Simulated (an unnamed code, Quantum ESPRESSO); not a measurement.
# N on fcc sites of Al(111): the work function of the upper face at a withheld member of a series

How the rows were computed: Quantum ESPRESSO 7.5, PBE, GBRV ultrasoft. Slabs of 3 layers, covered on the upper face; adsorbates and the top layer relax in a periodic cell, the rest is held (the clean slab relaxes both outer layers); a run under open boundaries (ESM, bc1) gives both vacuum levels. Cells of one to 9 surface sites carry the coverages, on meshes of like density; cold smearing of 0.02 Ry. The slabs take the lattice constants of the bulk relaxed by the same program. The series steps the coverage.

```
 coverage  work function of the upper face (eV)
     0 ML                                 3.789
0.1111 ML                                 4.145
0.1667 ML                                 4.371
0.3333 ML                                 4.983
   0.5 ML                                 4.874
0.6667 ML                                 5.202
  0.75 ML                                 4.572
     1 ML                                 5.597
```

One more run was made and is withheld. What is the work function of the upper face at 0.25 ML?

By hand: The rows at 0.1667 ML and 0.3333 ML give a slope of (4.983 − (4.371))/(0.3333 − (0.1667)) = 3.673, so a straight line gives 4.677 eV. A parabola through these and the row at 0.1111 ML gives 4.689 eV.

What the calculation gave: 4.587 eV. The line misses by +0.090 and the parabola by +0.102 eV. Neither catches the point well; the series is not smooth on this step.

**Limits.** Thin slabs, one site and one ordered pattern a coverage; no reconstruction or subsurface sites; meshes differ a little between cells.

Wall times in the study that this comes from, which may hold more runs than are used here (Quantum ESPRESSO's pw.x, PBE, 3 to 28 atoms, k-mesh 3×3×1 to 9×9×1, cutoff 40 Ry), all on 4 MPI ranks of Arm Neoverse V1, shared host:

| run | runs | wall time |
| --- | --- | --- |
| relaxation of atoms | 9 | 29 s to 19 min each |
| SCF | 9 | 11 s to 6.5 min each |

[Logs are printed without paths, hosts, clocks, repeated set-up lines and the standing remarks that a program may print on its own settings, such as how far it seeks lower states.]
